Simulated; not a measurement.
# A defect in a wire: armchair graphene nanoribbon (N = 6, H edges), Ni in place of one C

What does the defect do to the conductance?

Main program and level: unnamed code; DFT PBE, plane waves, PAW; relaxation of a wire's period, in the first sound run; inputs show where later runs differ.

Report form: the programs' logs are mostly left out.

### 1. The starting structure

The cell holds 16 atoms: 12 C and 4 H. Cell: a = 15.002 Å, b = 7.000 Å, c = 4.260 Å, α = 90.0°, β = 90.0°, γ = 90.0°. Vacuum lies along a and b. The structure's axis is c.

### 2. Relaxation of atoms and period

Band widths follow the bond lengths, so the wire is relaxed first. The atoms and the third cell vector are free; the box across stays fixed as vacuum. A Fermi-Dirac smearing is set since the result may be a metal. The pressure printed is a third of the stress's trace over the whole box, vacuum included; only the stress along the axis is relaxed.

Contents of input.yaml:

```yaml
crystal:
  lattice:
    - [15.002, 0.0, 0.0]
    - [0.0, 7.0, 0.0]
    - [0.0, 0.0, 4.26]
  atoms:
    - { symbol: C, position: [0.295070469, 0.5, 0.0] }
    - { symbol: C, position: [0.459016086, 0.5, 0.0] }
    - { symbol: C, position: [0.622961703, 0.5, 0.0] }
    - { symbol: C, position: [0.295070469, 0.5, 0.333333333] }
    - { symbol: C, position: [0.459016086, 0.5, 0.333333333] }
    - { symbol: C, position: [0.622961703, 0.5, 0.333333333] }
    - { symbol: H, position: [0.766702755, 0.5, 0.374413146] }
    - { symbol: H, position: [0.233302226, 0.5, 0.458920188] }
    - { symbol: C, position: [0.377043278, 0.5, 0.5] }
    - { symbol: C, position: [0.540988895, 0.5, 0.5] }
    - { symbol: C, position: [0.704934512, 0.5, 0.5] }
    - { symbol: C, position: [0.377043278, 0.5, 0.833333333] }
    - { symbol: C, position: [0.540988895, 0.5, 0.833333333] }
    - { symbol: C, position: [0.704934512, 0.5, 0.833333333] }
    - { symbol: H, position: [0.233302226, 0.5, 0.874413146] }
    - { symbol: H, position: [0.766702755, 0.5, 0.958920188] }
kpoints:
  mp_grid: { grid: [1, 1, 19] }
scf:
  occupations: { method: fermi_dirac, width: 0.05 }
hamiltonian:
  xc: pbe
relax:
  cell: { fix: [a, b, alpha, beta, gamma] }
  max_steps: 60
```

The run is started by

```bash
$ dft run input.yaml --threads 4 --pin off --max-ram 16384MiB --backend cpu --events-out ev --progress --plain --runs-dir out
```

Wall time 16 s (4 threads of Arm Neoverse V1, shared host); peak memory 0.87 GiB.

Relaxation path:

```tsv
step	energy less that of the first step (eV)	largest force component (eV/Å)	pressure (GPa)	volume (Å³)
1	0.0000	2.2187	0.41	447.36
2	-0.2095	0.5990	0.11	452.00
3	-0.2269	0.0816	0.07	452.64
4	-0.2271	0.0328	0.03	452.82
5	-0.2271	0.0034	0.03	452.80
6*	-0.2324	0.0028	0.05	452.80
```

Relaxation steps marked * repeat the geometry before them on a plane-wave basis chosen anew for their cell, so energy and pressure can jump there.

Forces are held to the 8 operations that the run works with; a distortion that breaks them can't arise in this run.

```tsv
cell as run	before	after	change
c (Å)	4.260	4.312	+1.2 %
```

The atoms that moved most (Å, along periodic axes as changes of fractional coordinates times the final cell, across vacuum about the mean position):

```tsv
atom	dx	dy	dz	length
H8	-0.006	0.000	-0.059	0.060
H16	0.006	0.000	-0.059	0.060
H15	-0.006	0.000	0.059	0.060
H7	0.006	0.000	0.059	0.060
C1	0.027	0.000	0.031	0.041
C11	-0.027	0.000	0.031	0.041
C4	0.027	0.000	-0.031	0.041
C14	-0.027	0.000	-0.031	0.041
```

Final coordinates:

```cif
data_structure
_symmetry_space_group_name_H-M 'P 1'
_symmetry_Int_Tables_number 1
_cell_length_a 15.0020
_cell_length_b 7.0000
_cell_length_c 4.3118
_cell_angle_alpha 90.000
_cell_angle_beta 90.000
_cell_angle_gamma 90.000
_cell_volume 452.80
loop_
_atom_site_label
_atom_site_type_symbol
_atom_site_fract_x
_atom_site_fract_y
_atom_site_fract_z
_atom_site_occupancy
C1 C 0.29687 0.50000 0.00708 1
C2 C 0.45862 0.50000 0.00044 1
C3 C 0.62320 0.50000 0.99831 1
C4 C 0.29687 0.50000 0.32626 1
C5 C 0.45862 0.50000 0.33290 1
C6 C 0.62320 0.50000 0.33502 1
H7 H 0.76709 0.50000 0.38818 1
H8 H 0.23291 0.50000 0.44516 1
C9 C 0.37680 0.50000 0.49831 1
C10 C 0.54138 0.50000 0.50044 1
C11 C 0.70313 0.50000 0.50708 1
C12 C 0.37680 0.50000 0.83502 1
C13 C 0.54138 0.50000 0.83290 1
C14 C 0.70313 0.50000 0.82626 1
H15 H 0.23291 0.50000 0.88818 1
H16 H 0.76709 0.50000 0.94516 1
```

This step gave:

```yaml
cell_length_along_the_wire: 4.312 Å
```

The cell's length comes to 4.312 Å with spin left out.

### 3. The wire at its relaxed period

This step: DFT PBE, plane waves, PAW; channels and complex bands of a perfect wire.

At the relaxed period the Bloch states of the perfect wire are found at each energy: those that move forward count the open channels, and those that decay describe how a disturbance dies away inside the wire itself. An energy step of 0.035 eV is under the 0.039 eV that the program asks for its thermal average at 300 K.

Contents of input.yaml:

```yaml
crystal:
  lattice:
    - [15.002, 0.0, 0.0]
    - [0.0, 7.0, 0.0]
    - [0.0, 0.0, 4.3118171756]
  atoms:
    - { symbol: C, position: [0.296865116, 0.5, 0.007077224] }
    - { symbol: C, position: [0.458616958, 0.5, 0.000435019] }
    - { symbol: C, position: [0.623195498, 0.5, 0.998311204] }
    - { symbol: C, position: [0.296865116, 0.5, 0.326256109] }
    - { symbol: C, position: [0.458616958, 0.5, 0.332898314] }
    - { symbol: C, position: [0.623195498, 0.5, 0.33502213] }
    - { symbol: H, position: [0.767085672, 0.5, 0.38817803] }
    - { symbol: H, position: [0.232914328, 0.5, 0.445155303] }
    - { symbol: C, position: [0.376804502, 0.5, 0.498311204] }
    - { symbol: C, position: [0.541383042, 0.5, 0.500435019] }
    - { symbol: C, position: [0.703134884, 0.5, 0.507077224] }
    - { symbol: C, position: [0.376804502, 0.5, 0.83502213] }
    - { symbol: C, position: [0.541383042, 0.5, 0.832898314] }
    - { symbol: C, position: [0.703134884, 0.5, 0.826256109] }
    - { symbol: H, position: [0.232914328, 0.5, 0.88817803] }
    - { symbol: H, position: [0.767085672, 0.5, 0.945155303] }
kpoints:
  mp_grid: { grid: [1, 1, 19] }
scf:
  occupations: { method: fermi_dirac, width: 0.05 }
hamiltonian:
  xc: pbe
output:
  transmission:
    e_range: [-1.26, 1.26]
    de: 0.035
    kmesh: [1, 1]
    reduced_basis: true
    leads: [[0, 0]]
basis:
  ecutwfc: "350 eV"
```

The job ended after 17 min (4 threads; peak memory 5.4 GiB).

Numbers from this step:

```yaml
channels_at_the_energy_nearest_the_fermi_level_one_spin: 0
conductance_of_the_lead_as_this_run_defines_it: 9.37e-10 G₀
slowest_decay_in_the_lead_at_the_energy_nearest_the_fermi_level: 0.0857 Å⁻¹
band_gap: 1.112 eV
```

The open channels of the lead, one spin by energy, zero at the Fermi level:

energy (eV), open channels of the lead, one spin and a bar:
```
   -1.190       1.00 ##############################
   -1.085       1.00 ##############################
   -1.015       1.00 ##############################
   -0.910       1.00 ##############################
   -0.805       1.00 ##############################
   -0.700       1.00 ##############################
   -0.595       1.00 ##############################
   -0.490       0.00 
   -0.385       0.00 
   -0.315       0.00 
   -0.210       0.00 
   -0.105       0.00 
    0.000       0.00 
    0.105       0.00 
    0.210       0.00 
    0.315       0.00 
    0.385       0.00 
    0.490       0.00 
    0.595       1.00 ##############################
    0.700       1.00 ##############################
    0.805       1.00 ##############################
    0.910       1.00 ##############################
    1.015       1.00 ##############################
    1.085       1.00 ##############################
    1.190       1.00 ##############################
```

The slowest values at each energy, most degenerate partners merged, listed up to 1.5 1/Å. Table of Im kz of the slowest decaying states by energy, zero at the Fermi level:

```tsv
energy (eV)	decay 1 (Å⁻¹)	decay 2 (Å⁻¹)	decay 3 (Å⁻¹)	decay 4 (Å⁻¹)
-1.190	0.170	0.468	0.479	0.486
-1.085	0.178	0.473	0.486	0.495
-1.015	0.182	0.476	0.489	0.500
-0.910	0.188	0.480	0.495	0.506
-0.805	0.193	0.484	0.500	0.509
-0.700	0.197	0.487	0.505	0.511
-0.595	0.200	0.491	0.509	0.512
-0.490	0.0433	0.202	0.494	0.511
-0.385	0.0633	0.204	0.497	0.509
-0.315	0.0717	0.204	0.498	0.507
-0.210	0.0800	0.204	0.501	0.503
-0.105	0.0844	0.204	0.498	0.503
0.000	0.0857	0.202	0.492	0.505
0.105	0.0839	0.200	0.485	0.507
0.210	0.0789	0.197	0.477	0.509
0.315	0.0698	0.194	0.468	0.510
0.385	0.0607	0.191	0.461	0.511
0.490	0.0381	0.186	0.450	0.512
0.595	0.180	0.438	0.513	0.535
0.700	0.173	0.424	0.513	0.536
0.805	0.166	0.408	0.514	0.536
0.910	0.156	0.391	0.514	0.536
1.015	0.146	0.371	0.514	0.535
1.085	0.138	0.356	0.514	0.535
1.190	0.123	0.331	0.513	0.534
```

By hand: a barrier of this wire, of length L, would pass T ∝ exp(−2κL) at this energy; with κ = 0.0857 Å⁻¹ one decade takes ln 10 / (2κ) = 13.4 Å.

At the computed energy nearest the Fermi level there are 0 channels a spin, and the thermal average gives 9.4e-10 G₀; the gap is 1.11 eV.

### 4. Relaxation of the scattering region

This step: DFT PBE, plane waves, PAW; relaxation of a junction in a wire, ends held.

System of this step: armchair graphene nanoribbon (N = 6, H edges), Ni in place of one C. The cell holds 112 atoms: 83 C, 28 H and 1 Ni. Cell: a = 15.002 Å, b = 7.000 Å, c = 30.183 Å, α = 90.0°, β = 90.0°, γ = 90.0°. Regions: held atoms, 64 atoms (48 C and 16 H); free atoms, 48 atoms (35 C, 12 H and 1 Ni). Vacuum lies along a and b. The structure's axis is c.

48 atoms at the defect are free to relax, while 64 stay where the perfect wire has them, so that the ends still repeat as a lead. The cutoff is set under the files' recommended one to save time.

Contents of input.yaml:

```yaml
crystal:
  lattice:
    - [15.002, 0.0, 0.0]
    - [0.0, 7.0, 0.0]
    - [0.0, 0.0, 30.1827202293]
  atoms:
    - { symbol: C, position: [0.296865116, 0.5, 0.001011032] }
    - { symbol: C, position: [0.458616958, 0.5, 6.2146e-05] }
    - { symbol: C, position: [0.623195498, 0.5, 0.999758743] }
    - { symbol: C, position: [0.296865116, 0.5, 0.046608016] }
    - { symbol: C, position: [0.458616958, 0.5, 0.047556902] }
    - { symbol: C, position: [0.623195498, 0.5, 0.047860304] }
    - { symbol: H, position: [0.767085672, 0.5, 0.055454004] }
    - { symbol: H, position: [0.232914328, 0.5, 0.063593615] }
    - { symbol: C, position: [0.376804502, 0.5, 0.071187315] }
    - { symbol: C, position: [0.541383042, 0.5, 0.071490717] }
    - { symbol: C, position: [0.703134884, 0.5, 0.072439603] }
    - { symbol: C, position: [0.376804502, 0.5, 0.119288876] }
    - { symbol: C, position: [0.541383042, 0.5, 0.118985473] }
    - { symbol: C, position: [0.703134884, 0.5, 0.118036587] }
    - { symbol: H, position: [0.232914328, 0.5, 0.126882576] }
    - { symbol: H, position: [0.767085672, 0.5, 0.135022186] }
    - { symbol: C, position: [0.296865116, 0.5, 0.143868175] }
    - { symbol: C, position: [0.458616958, 0.5, 0.142919288] }
    - { symbol: C, position: [0.623195498, 0.5, 0.142615886] }
    - { symbol: C, position: [0.296865116, 0.5, 0.189465158] }
    - { symbol: C, position: [0.458616958, 0.5, 0.190414045] }
    - { symbol: C, position: [0.623195498, 0.5, 0.190717447] }
    - { symbol: H, position: [0.767085672, 0.5, 0.198311147] }
    - { symbol: H, position: [0.232914328, 0.5, 0.206450758] }
    - { symbol: C, position: [0.376804502, 0.5, 0.214044458] }
    - { symbol: C, position: [0.541383042, 0.5, 0.21434786] }
    - { symbol: C, position: [0.703134884, 0.5, 0.215296746] }
    - { symbol: C, position: [0.376804502, 0.5, 0.262146019] }
    - { symbol: C, position: [0.541383042, 0.5, 0.261842616] }
    - { symbol: C, position: [0.703134884, 0.5, 0.26089373] }
[... 76 atom lines left out ...]
    - { symbol: C, position: [0.703134884, 0.5, 0.929582461] }
    - { symbol: C, position: [0.376804502, 0.5, 0.976431733] }
    - { symbol: C, position: [0.541383042, 0.5, 0.976128331] }
    - { symbol: C, position: [0.703134884, 0.5, 0.975179444] }
    - { symbol: H, position: [0.232914328, 0.5, 0.984025433] }
    - { symbol: H, position: [0.767085672, 0.5, 0.992165043] }
magnetization:
  spin_polarized: true
kpoints:
  mp_grid: { grid: [1, 1, 1] }
scf:
  occupations: { method: fermi_dirac, width: 0.1 }
hamiltonian:
  xc: pbe
relax:
  constraints:
    - { sites: [0, 1, 2, 3, 4, 5, 6, 7, 8, 9, 10, 11, 12, 13, 14, 15, 16, 17, 18, 19, 20, 21, 22, 23, 24, 25, 26, 27, 28, 29, 30, 31, 80, 81, 82, 83, 84, 85, 86, 87, 88, 89, 90, 91, 92, 93, 94, 95, 96, 97, 98, 99, 100, 101, 102, 103, 104, 105, 106, 107, 108, 109, 110, 111] }
  f_tol: 0.06
  max_steps: 35
basis:
  ecutwfc: "350 eV"
```

Run time: 6.8 min. Hardware: 4 threads; peak memory 4 GiB.

The steps of the relaxation:

```tsv
step	energy less that of the first step (eV)	largest force component (eV/Å)
1	0.0000	11.9773
2	-2.5228	7.1298
3	-3.8943	2.4728
4	-4.0832	1.5056
5	-4.2033	0.3692
6	-4.2242	0.2202
7	-4.2370	0.2159
8	-4.2437	0.0898
9	-4.2484	0.0604
10	-4.2500	0.0429
```

The atoms that moved most (Å):

```tsv
atom	dx	dy	dz	length
Ni58	0.012	0.822	0.006	0.822
H48	0.017	0.676	-0.063	0.679
H64	-0.127	-0.656	-0.055	0.670
C54	0.167	0.499	-0.065	0.530
C46	0.030	0.493	-0.061	0.498
C61	0.018	0.447	0.135	0.467
H55	-0.103	-0.425	-0.060	0.441
C51	0.038	0.422	-0.044	0.426
```

Numbers from this step:

```
energy at zero smearing : -27102.5242 eV
```

The largest force component on a free atom ends at 0.043 eV/Å, under the limit of 0.06. Ni ends nearest to C at 1.79 Å, C at 1.79 Å and C at 1.81 Å. 3 atoms of the wire itself, hydrogen apart, moved by over 0.45 Å, up to 0.53 Å.

(Part 1 of 2 ends here.)

[Logs are printed without paths, hosts, clocks, repeated set-up lines and the standing remarks that a program may print on its own settings, such as how far it seeks lower states.]

[Hosts, paths, dates, database ids (printed as entryN), source tags and the programs' standing remarks are cut or masked in the printed files.]
